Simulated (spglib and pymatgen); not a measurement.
Hf₆Zn₁₆Cu₇: one structure

The cell below is in an arbitrary setting: basis, origin, orientation and order of atoms are not standard.

```yaml
crystal:
  lattice:
    - [7.67770, 2.83148, -2.40749]
    - [-0.90046, -4.08712, 7.43270]
    - [6.95734, -1.45545, -9.74669]
  atoms:
    - { symbol: Cu, position: [0.67525, 0.53630, 0.68865] }
    - { symbol: Cu, position: [0.67525, 0.03630, 0.18865] }
    - { symbol: Cu, position: [0.67525, 0.53630, 0.18865] }
    - { symbol: Cu, position: [0.67525, 0.03630, 0.68865] }
    - { symbol: Cu, position: [0.17525, 0.53630, 0.18865] }
    - { symbol: Cu, position: [0.17525, 0.03630, 0.68865] }
    - { symbol: Cu, position: [0.17525, 0.53630, 0.68865] }
    - { symbol: Hf, position: [0.17525, 0.65166, 0.99633] }
    - { symbol: Hf, position: [0.17525, 0.03630, 0.99633] }
    - { symbol: Hf, position: [0.55989, 0.03630, 0.99633] }
    - { symbol: Hf, position: [0.79061, 0.03630, 0.38097] }
    - { symbol: Hf, position: [0.17525, 0.03630, 0.38097] }
    - { symbol: Hf, position: [0.17525, 0.42094, 0.38097] }
    - { symbol: Zn, position: [0.50751, 0.70404, 0.69026] }
    - { symbol: Zn, position: [0.50751, 0.36856, 0.35478] }
    - { symbol: Zn, position: [0.41451, 0.79704, 0.56902] }
    - { symbol: Zn, position: [0.84299, 0.70404, 0.02252] }
    - { symbol: Zn, position: [0.84299, 0.36856, 0.68704] }
    - { symbol: Zn, position: [0.93599, 0.79704, 0.56902] }
    - { symbol: Zn, position: [0.50751, 0.36856, 0.02252] }
    - { symbol: Zn, position: [0.84299, 0.36856, 0.35478] }
    - { symbol: Zn, position: [0.93599, 0.27556, 0.04754] }
    - { symbol: Zn, position: [0.41451, 0.27556, 0.56902] }
    - { symbol: Zn, position: [0.93599, 0.27556, 0.80828] }
    - { symbol: Zn, position: [0.93599, 0.79704, 0.80828] }
    - { symbol: Zn, position: [0.41451, 0.79704, 0.32976] }
    - { symbol: Zn, position: [0.84299, 0.70404, 0.35478] }
    - { symbol: Zn, position: [0.50751, 0.70404, 0.02252] }
    - { symbol: Zn, position: [0.41451, 0.27556, 0.80828] }
```

Task: Determine the space group and list the independent atoms.

Result: Cubic, point group m-3m, Pearson symbol cF116; the primitive cell holds 29 atoms. Sites, in one of the equivalent choices of origin:

Space group Fm-3m (No. 225); a = 12.063 Å, b = 12.063 Å, c = 12.063 Å, α = 90.00°, β = 90.00°, γ = 90.00°

```json
[
 {"atom": "Hf", "site": "24e", "symmetry": "4m.m", "x": "0.0000", "y": "0.0000", "z": "0.3077"},
 {"atom": "Zn", "site": "32f", "symmetry": ".3m", "x": "0.1196", "y": "0.1196", "z": "0.1196"},
 {"atom": "Zn", "site": "32f", "symmetry": ".3m", "x": "0.3339", "y": "0.3339", "z": "0.3339"},
 {"atom": "Cu", "site": "4a", "symmetry": "m-3m", "x": "0.0000", "y": "0.0000", "z": "0.0000"},
 {"atom": "Cu", "site": "24d", "symmetry": "m.mm", "x": "0.0000", "y": "0.2500", "z": "0.2500"}
]
```

Coordinates from mp-1194036 of the Materials Project (computed, not measured). Analysis: spglib and pymatgen, 0.01 Å.
